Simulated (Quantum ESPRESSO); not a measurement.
Field gradients of K2TlGaF6 from a PBE PAW density (pw.x of a modified build of Quantum ESPRESSO, JTH datasets) with the all-electron reconstruction of Petrilli and co-workers. The input of pw.x:

```
&CONTROL
  calculation = 'scf'
  prefix = 'x'
  pseudo_dir = './pseudo'
  outdir = './out'
  tprnfor = .true.
/
&SYSTEM
  ibrav = 0
  nat = 10
  ntyp = 4
  ecutwfc = 45
  ecutrho = 180
  occupations = 'fixed'
  nbnd = 47
/
&ELECTRONS
  conv_thr = 1e-11
/
ATOMIC_SPECIES
K 39.098 K.GGA_PBE-JTH.UPF
Tl 204.380 Tl.GGA_PBE-JTH.UPF
Ga 69.723 Ga.GGA_PBE-JTH.UPF
F 18.998 F.GGA_PBE-JTH.UPF
CELL_PARAMETERS angstrom
    0.000000000000     4.552195000000     4.552195000000
    4.552195000000     0.000000000000     4.552195000000
    4.552195000000     4.552195000000     0.000000000000
ATOMIC_POSITIONS crystal
K      0.750000000000     0.750000000000     0.750000000000
K      0.250000000000     0.250000000000     0.250000000000
Tl     0.500000000000     0.500000000000     0.500000000000
Ga     0.000000000000     0.000000000000    -0.000000000000
F      0.788360000000     0.211640000000     0.211640000000
F      0.211640000000     0.788360000000     0.788360000000
F      0.211640000000     0.788360000000     0.211640000000
F      0.788360000000     0.211640000000     0.788360000000
F      0.211640000000     0.211640000000     0.788360000000
F      0.788360000000     0.788360000000     0.211640000000
K_POINTS automatic
4 4 4 0 0 0
```
The cell comes from the Materials Project (a computed structure). It is K2TlGaF6 in Fm-3m; whether this form has been observed was not checked. Stability against distortions was not tested.

Vzz is the sum of three terms, each taken along its main axis: the smooth valence density, the ions (nucleus and frozen core) with the augmentation charges of all other spheres, and the all-electron minus smooth density in the atom's own sphere. The split hangs on the datasets.  Cores are frozen. Against all-electron runs on small test molecules, this scheme's |Vzz| missed by −6 to +4 % (−29 % in KF) on F.

| site | smooth valence density | ions and other spheres | own sphere | Vzz (a.u.) |
|---|---|---|---|---|
| F (atoms 5, 6, 7, 8, 9, 10) | -0.098 | 0.266 | (withheld) | (withheld) |

### Question
What belongs in the gaps?

### Answer

- F (atoms 5, 6, 7, 8, 9, 10), own sphere: 0.769
- F (atoms 5, 6, 7, 8, 9, 10), Vzz (a.u.): 0.937
